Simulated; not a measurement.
**Input and output of a self-consistent single point for KCdCl3 (Pnma, 20 atoms in the cell) (unnamed code)**

Level of theory: PBEsol, default PAW files made with PBE (plane waves; the unnamed code).

The input file:

Input for the unnamed code:
```yaml
# KCdCl3
crystal:
  lattice:
    - [7.19080500, 0.00000000, 0.00000000]
    - [0.00000000, 10.14621800, 0.00000000]
    - [0.00000000, 0.00000000, 7.16680300]
  atoms:
    - { symbol: K, position_ang: [3.50695560, 2.53655450, 7.10660185] }
    - { symbol: K, position_ang: [7.10235810, 2.53655450, 3.64360265] }
    - { symbol: K, position_ang: [3.68384940, 7.60966350, 0.06020115] }
    - { symbol: K, position_ang: [0.08844690, 7.60966350, 3.52320035] }
    - { symbol: Cd, position_ang: [0.00000000, 0.00000000, 0.00000000] }
    - { symbol: Cd, position_ang: [3.59540250, 5.07310900, 3.58340150] }
    - { symbol: Cd, position_ang: [0.00000000, 5.07310900, 0.00000000] }
    - { symbol: Cd, position_ang: [3.59540250, 0.00000000, 3.58340150] }
    - { symbol: Cl, position_ang: [0.22507220, 2.53655450, 0.41997466] }
    - { symbol: Cl, position_ang: [3.82047470, 2.53655450, 3.16342684] }
    - { symbol: Cl, position_ang: [6.96573280, 7.60966350, 6.74682834] }
    - { symbol: Cl, position_ang: [3.37033030, 7.60966350, 4.00337616] }
    - { symbol: Cl, position_ang: [2.07095184, 5.44851907, 1.52652904] }
    - { symbol: Cl, position_ang: [5.66635434, 9.77080793, 2.05687246] }
    - { symbol: Cl, position_ang: [5.11985316, 0.37541007, 5.64027396] }
    - { symbol: Cl, position_ang: [1.52445066, 4.69769893, 5.10993054] }
    - { symbol: Cl, position_ang: [5.11985316, 4.69769893, 5.64027396] }
    - { symbol: Cl, position_ang: [1.52445066, 0.37541007, 5.10993054] }
    - { symbol: Cl, position_ang: [2.07095184, 9.77080793, 1.52652904] }
    - { symbol: Cl, position_ang: [5.66635434, 5.44851907, 2.05687246] }
kpoints:
  mp_grid: { grid: [3, 3, 3] }
hamiltonian:
  xc: pbesol
  pseudopotentials: { kind: paw }
scf:
  occupations: { method: gaussian, width: 0.272 eV }
output:
  forces: true
  eigenvalues: true
  stress: true
```

Output (repeated stretches shortened):

```
WARN basis.ecutwfc = 420 eV, the default
WARN dft: RAYON_NUM_THREADS=1 ignored (pool sized by the plan → 1); use --threads N
Pseudopotentials: kind: paw
Pseudopotential: K, paw, valence charge 9
Pseudopotential: Cd, paw, valence charge 20
Pseudopotential: Cl, paw, valence charge 7
Crystal: 20 atoms, lattice volume = 522.886 Å³
Basis set: ecut = 420 eV, 10143 PW (Γ), exchange–correlation on 100×144×96 points (8 copies of the dense FFT grid, shifted against one another)
Bands: 120, of which v1, the nominal top of the filled ones, is band 100 counted from 1 (99 counted from 0)
Symmetry: 8 space group operations
Space group: Pnma (ITA 62), of the structure as read, at distance tolerance 8.1e-5 Å
k-points: 8 of 27
PAW frozen core: K, regenerated for the run's functional, and the local potential with it
PAW frozen core: Cd, regenerated for the run's functional, and the local potential with it
PAW frozen core: Cl, regenerated for the run's functional, and the local potential with it
Initial density: superposition of atomic densities (neutral atoms: chi_scale 0, normalization atom), corrected by the library's trained network
Initial wavefunctions: pseudopotential atomic-orbital guess
Eigensolver: davidson
Functional: x = pbesol(κ = 0.804, μ = 0.12345679012345678), c = pbesol(β = 0.046)
SCF iter   1: F=—  HF=-51558.770278 eV  |F-HF|=—  |Δ(HF+E_count)|=         —  Δρ=4.42e-3  dr2=1.22e-1  ethr=1.77e-3  ⟨swp⟩=8.1  Hψ=3982  notcnv=0
all-band conjugate gradients solve this SCF's bands
preconditioner: auto → Resta (q_TF=auto, 2.324 Å⁻¹)
SCF iter   2: F=—  HF=-51558.738920 eV  |F-HF|=—  |Δ(HF+E_count)|=   3.14e-2  Δρ=1.83e-3  dr2=2.14e-2  ethr=6.11e-5  ⟨swp⟩=3.0  Hψ=1908  notcnv=0
SCF iter   3: F=—  HF=-51558.733693 eV  |F-HF|=—  |Δ(HF+E_count)|=   5.23e-3  Δρ=4.19e-4  dr2=5.58e-4  ethr=1.07e-5  ⟨swp⟩=2.0  Hψ=1457  notcnv=0
SCF iter   4: F=—  HF=-51558.733962 eV  |F-HF|=—  |Δ(HF+E_count)|=   2.69e-4  Δρ=1.40e-4  dr2=1.12e-4  ethr=2.79e-7  ⟨swp⟩=2.5  Hψ=1375  notcnv=0
SCF iter   5: F=—  HF=-51558.733974 eV  |F-HF|=—  |Δ(HF+E_count)|=   1.19e-5  Δρ=3.28e-5  dr2=7.88e-6  ethr=5.60e-8  ⟨swp⟩=2.0  Hψ=1372  notcnv=0
SCF iter   6: F=—  HF=-51558.734124 eV  |F-HF|=—  |Δ(HF+E_count)|=   1.50e-4  Δρ=1.32e-5  dr2=1.07e-6  ethr=3.94e-9  ⟨swp⟩=2.0  Hψ=1488  notcnv=0
SCF iter   7: F=-51558.734124 eV  HF=-51558.734124 eV  |F-HF|=1.06e-8  |Δ(HF+E_count)|=   1.84e-7  Δρ=2.82e-6  dr2=7.98e-8  ethr=5.00e-11  ⟨swp⟩=11.1  Hψ=5057  notcnv=0
SCF 1 converged in 7 iterations: F = -51558.734124 eV  dr2 = 7.98e-8
SCF converged after 7 iterations
Free energy (F): -51558.734124 eV
Harris-Foulkes:  -51558.734124 eV  (|F-HF|=1.06e-8)
Internal energy: -51558.734124 eV  (E = F + TS)
E sigma→0 (E₀):  -51558.734124 eV
Fermi energy:    4.524371 eV
--- Per-component energies (eV) ---
  E_band       = -2791.641292
  E_kinetic    = 4967.089840
  E_local      = -23217.610489  (includes V_loc(G=0)·N_el)
  E_nonlocal   = 555.977305
  E_hartree    = 10075.203680
  E_xc         = -2505.584209
  E_vxc        = -2992.874638  (∫ρ·V_xc dr)
  E_paw        = -26811.410506  (= ΣΔE_a)
  E_vpaw       = -2254.645108  (= ΣTr[D̂ρ^β])
  E_aug_tail   = 0.001158  (compensation charges beyond the density's cutoff)
  E_ewald      = -14625.141468
  E_core_change = 2.740565  (= ΣΔE_core)
  E_smearing   = -0.000000  (= −TS)
  E_closure    = -0.000000  (closes the sum)
  Σ components = -51558.734124   (vs F -51558.734124, Δ=0.00e0)
--- Forces (eV/Å), atoms counted from 1 ---
  atom   1  K     -0.18827757     0.00000000     0.08005465
  atom   2  K     -0.18827757     0.00000000    -0.08005465
  atom   3  K      0.18827757     0.00000000    -0.08005465
  atom   4  K      0.18827757     0.00000000     0.08005465
  atom   5  Cd    -0.00000000    -0.00000000     0.00000000
  atom   6  Cd     0.00000000     0.00000000    -0.00000000
  atom   7  Cd    -0.00000000     0.00000000     0.00000000
  atom   8  Cd     0.00000000    -0.00000000    -0.00000000
  atom   9  Cl    -0.05489867     0.00000000     0.21760714
  atom  10  Cl    -0.05489867     0.00000000    -0.21760714
  atom  11  Cl     0.05489867     0.00000000    -0.21760714
  atom  12  Cl     0.05489867     0.00000000     0.21760714
  atom  13  Cl    -0.02656866    -0.03045890    -0.07421346
  atom  14  Cl    -0.02656866     0.03045890     0.07421346
  atom  15  Cl     0.02656866    -0.03045890     0.07421346
  atom  16  Cl     0.02656866     0.03045890    -0.07421346
  atom  17  Cl     0.02656866     0.03045890     0.07421346
  atom  18  Cl     0.02656866    -0.03045890    -0.07421346
  atom  19  Cl    -0.02656866     0.03045890    -0.07421346
  atom  20  Cl    -0.02656866    -0.03045890     0.07421346
  max |Σ_I F_I| component: 7.63e-17 eV/Å
--- Stress (GPa, compression-positive) ---
        0.356686       0.000000       0.000000
        0.000000       0.735041       0.000000
        0.000000       0.000000       0.460122
  P = ⅓ Tr σ = 0.5173 GPa (5.173 kbar)
  The stress holds the Pulay correction. Without it, at fixed plane waves, as pw.x and ABINIT print it: P = 0.5070 GPa
--- Band table (eV; the first three rows and the last of 8) ---
  k-point 0: bands = ["-97.0145", "-97.0145", "-97.0145", "-97.0145", "-58.1354", "-58.1354", "-58.1354", "-58.1354", "-58.1309", "-58.1309", "-58.1309", "-58.1309", "-58.1271", "-58.1271", "-58.1271", "-58.1271", "-24.3285", "-24.3278", "-24.3272", [...]
  k-point 1: bands = ["-97.0145", "-97.0145", "-97.0145", "-97.0145", "-58.1354", "-58.1354", "-58.1354", "-58.1354", "-58.1309", "-58.1309", "-58.1309", "-58.1309", "-58.1271", "-58.1271", "-58.1271", "-58.1271", "-24.3282", "-24.3276", "-24.3274", [...]
  k-point 2: bands = ["-97.0145", "-97.0145", "-97.0145", "-97.0145", "-58.1354", "-58.1354", "-58.1354", "-58.1354", "-58.1309", "-58.1309", "-58.1309", "-58.1309", "-58.1271", "-58.1271", "-58.1271", "-58.1271", "-24.3283", "-24.3280", "-24.3270", [...]
  k-point 7: bands = ["-97.0145", "-97.0145", "-97.0145", "-97.0145", "-58.1354", "-58.1354", "-58.1354", "-58.1354", "-58.1309", "-58.1309", "-58.1309", "-58.1309", "-58.1271", "-58.1271", "-58.1271", "-58.1271", "-24.3278", "-24.3276", "-24.3274", [...]
```

The run converged in 7 iterations.

The starting cell was generated: these elements placed on a structure prototype, without a prior relaxation; it need not be a known phase or ordering of this composition. The unnamed code's pressure includes its estimate of the finite-basis (Pulay) stress.
